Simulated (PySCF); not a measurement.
Gas-phase reaction: 3 AgCl ⇌ Ag3Cl3

Computed with PySCF (xtb for GFN2) and rigid-rotor harmonic-oscillator thermochemistry at 1 bar. † marks an energy on the PBE0/def2-TZVP geometry and frequencies; other levels use their own. MP2 freezes the core. All species are closed-shell singlets. Ag: scalar-relativistic def2 core potential, no spin-orbit coupling. MP2 isn't extrapolated to the basis-set limit; its ΔH°(298 K) is -520.2 kJ in def2-SVP and -461.3 kJ in def2-TZVPP. The harmonic model lacks anharmonicity and excited electronic states, which grow with temperature; levels with a mode under 35 cm⁻¹ are left out. Soft modes under 120 cm⁻¹ make the harmonic entropy rough for Ag3Cl3.

ΔH° and ΔS° at 298 K: GFN2-xTB -369 kJ, -280 J/K; HF/def2-TZVP† -274 kJ, -287 J/K; M06-2X/def2-TZVP† -415 kJ, -287 J/K; MP2/def2-TZVPP† -461 kJ, -287 J/K; ωB97M-V/def2-TZVP† -435 kJ, -287 J/K.

With the heat capacities included, give log10 K (1 bar) at 500, 600, 800, 1600, 2000 K from GFN2-xTB, HF/def2-TZVP†, M06-2X/def2-TZVP†, MP2/def2-TZVPP†, ωB97M-V/def2-TZVP†.


| T (K) | GFN2-xTB | HF/def2-TZVP† | M06-2X/def2-TZVP† | MP2/def2-TZVPP† | ωB97M-V/def2-TZVP† |
|---|---|---|---|---|---|
| 500 | 24.1 | 13.7 | 28.5 | 33.3 | 30.6 |
| 600 | 17.7 | 9.0 | 21.3 | 25.3 | 23.1 |
| 800 | 9.9 | 3.2 | 12.5 | 15.5 | 13.8 |
| 1600 | -1.6 | -5.2 | -0.6 | 1.0 | 0.1 |
| 2000 | -3.8 | -6.8 | -3.1 | -1.9 | -2.5 |
